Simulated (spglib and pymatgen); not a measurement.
Space group Pnma (No. 62); a = 6.1580 Å, b = 7.7104 Å, c = 10.8923 Å, α = 90.00°, β = 90.00°, γ = 90.00°

```
atom  site  symmetry       x       y       z
----  ----  --------  ------  ------  ------
K       4c       .m.  0.0094  0.2500  0.1331
K       4c       .m.  0.0893  0.7500  0.2112
Ti      4b        -1  0.0000  0.0000  0.5000
F       8d         1  0.2132  0.0574  0.9295
F       8d         1  0.3806  0.0322  0.1674
F       4c       .m.  0.0926  0.2500  0.5138
```

List the strongest reflections for Mo Kα radiation (λ = 0.71073 Å).

Simulated powder pattern, Mo Kα, λ = 0.71073 Å (kinematic, ideal powder, no thermal factors, no anomalous dispersion; the 30 strongest lines at most, above 1 %, up to 2θ = 45°):

```csv
2θ (°),I/Imax (%),hkl
7.48,19,(002)
7.60,43,(101)
11.31,10,(112)
12.42,13,(013)
12.97,43,(022)
13.04,100,(121)
13.05,72,(103)
13.26,29,(200)
16.14,35,(212)
16.41,29,(104)
16.83,25,(123)
17.40,46,(221)
17.64,22,(131)
18.20,16,(213)
18.59,12,(222)
18.81,15,(132)
19.51,20,(033)
19.52,16,(015)
19.93,14,(105)
21.25,36,(040)
21.32,13,(302)
21.98,11,(312)
22.61,15,(125)
22.73,20,(224)
22.94,43,(321)+(303)
24.15,13,(116)
25.01,26,(143)
25.12,16,(240)
26.27,10,(206)
32.61,16,(424)
```

The structure is the DFT-relaxed one (GGA, GGA+U or r2SCAN) of Materials Project entry mp-1197140. Worked out with spglib and pymatgen to 0.01 Å.
